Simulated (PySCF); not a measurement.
Gas-phase reaction: 2 BF₃ + 2 HO₂ → 2 BF₂OH + F₂ + O₂

Energies from PySCF, thermal terms from the rigid-rotor harmonic-oscillator model, ideal gas at 1 bar. † marks an energy on the PBE0/def2-TZVP geometry and frequencies; other levels use their own. MP2 and CCSD(T) freeze the core. 6-31G* has spherical d functions here. Open shells (unrestricted): HO₂ (multiplicity 2), O₂ (multiplicity 3); the rest are closed-shell singlets. B3LYP is the form with VWN-RPA correlation. BF₂OH: computed as isolated molecules; such fragments, hydroxides, amides, oligomers or adducts are transient or little studied in the gas. MP2 isn't extrapolated to the basis-set limit. CCSD(T) isn't extrapolated to the basis-set limit.

```
level                ΔH°(298 K), kJ
-------------------  --------------
B3LYP/def2-TZVP†         (withheld)
CCSD(T)/def2-SVP†                46
CCSD(T)/def2-TZVPP†      (withheld)
HF/6-31G*                       143
MP2/def2-SVP†                     7
MP2/def2-TZVPP†                  18
PBE0/def2-QZVP†          (withheld)
ωB97X-V/def2-TZVP†       (withheld)
```

**Question.** Complete the blanks.

**Answer.** 
- B3LYP/def2-TZVP†, ΔH°(298 K), kJ: 74
- CCSD(T)/def2-TZVPP†, ΔH°(298 K), kJ: 58
- PBE0/def2-QZVP†, ΔH°(298 K), kJ: 75
- ωB97X-V/def2-TZVP†, ΔH°(298 K), kJ: 68
